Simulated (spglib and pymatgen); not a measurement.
Space group P-62m (No. 189); a = b = 7.6744 Å, c = 4.0310 Å, α = β = 90.00°, γ = 120.00°

| atom | site | symmetry | x | y | z |
|---|---|---|---|---|---|
| Y | 3g | m2m | 0.4058 | 0.4058 | 0.5000 |
| In | 3f | m2m | 0.0000 | 0.2584 | 0.0000 |
| Au | 1b | -62m | 0.0000 | 0.0000 | 0.5000 |
| Au | 2c | -6.. | 0.3333 | 0.6667 | 0.0000 |

Question: What layers does a cut along (110) meet, and what is the surface unit cell?

Answer: Surface mesh 4.031 Å × 13.292 Å, angle 90.0°, area 53.58 Å². The stacking repeats (up to a lateral shift) every 3.837 Å. Layers (atoms within 0.1 Å grouped), per mesh:

| layer | height (Å) | atoms | gap to next (Å) |
|---|---|---|---|
| 1 | 0.00 | In2 | 0.86 |
| 2 | 0.86 | In | 0.43 |
| 3 | 1.29 | Y2 | 0.83 |
| 4 | 2.12 | Y | 0.72 |
| 5 | 2.85 | Au3 | 0.99 |

The structure is the DFT-relaxed one (GGA, GGA+U or r2SCAN) of Materials Project entry mp-621176. (spglib and pymatgen; tolerance 0.01 Å.)
